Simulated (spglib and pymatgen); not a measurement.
```cif
data_Cr4Gd8O28Sb4
_chemical_formula_sum 'Gd8 Cr4 Sb4 O28'
_space_group_name_H-M_alt 'Imma'
_space_group_IT_number 74
_space_group_name_Hall '-I 2b 2'
_cell_length_a 7.25720
_cell_length_b 7.30179
_cell_length_c 10.23554
_cell_angle_alpha 90.000
_cell_angle_beta 90.000
_cell_angle_gamma 90.000
loop_
_atom_site_label
_atom_site_type_symbol
_atom_site_symmetry_multiplicity
_atom_site_Wyckoff_symbol
_atom_site_fract_x
_atom_site_fract_y
_atom_site_fract_z
_atom_site_occupancy
Gd1 Gd 4 c 0.25000 0.25000 0.25000 1
Gd2 Gd 4 a 0.00000 0.00000 0.00000 1
Cr1 Cr 4 d 0.25000 0.25000 0.75000 1
Sb1 Sb 4 b 0.00000 0.00000 0.50000 1
O1 O 4 e 0.00000 0.75000 0.16390 1
O2 O 4 e 0.00000 0.25000 0.42110 1
O3 O 16 j 0.20190 0.04080 0.62570 1
O4 O 4 e 0.00000 0.25000 0.12750 1
```

### Question
Treat the ions as point charges Gd +3, Cr +3, Sb +5, O -2: what are the Madelung potentials and the lattice sum per formula unit?

### Answer
Ewald energy -441.48 eV per Gd2CrSbO7 (-42597 kJ/mol). Potentials: Gd (4c) -30.44 V, Gd (4a) -31.24 V, Cr (4d) -38.06 V, Sb (4b) -50.68 V, O (4e at 0.000, 0.750, 0.164) 19.40 V, O (4e at 0.000, 0.250, 0.421) 27.88 V, O (16j) 23.81 V, O (4e at 0.000, 0.250, 0.127) 22.64 V (zero of potential: the cell average). This is the point-charge term alone, without repulsion, polarisation or covalency.

Coordinates from mp-1224730 of the Materials Project (computed, not measured). Worked out with spglib and pymatgen to 0.01 Å.
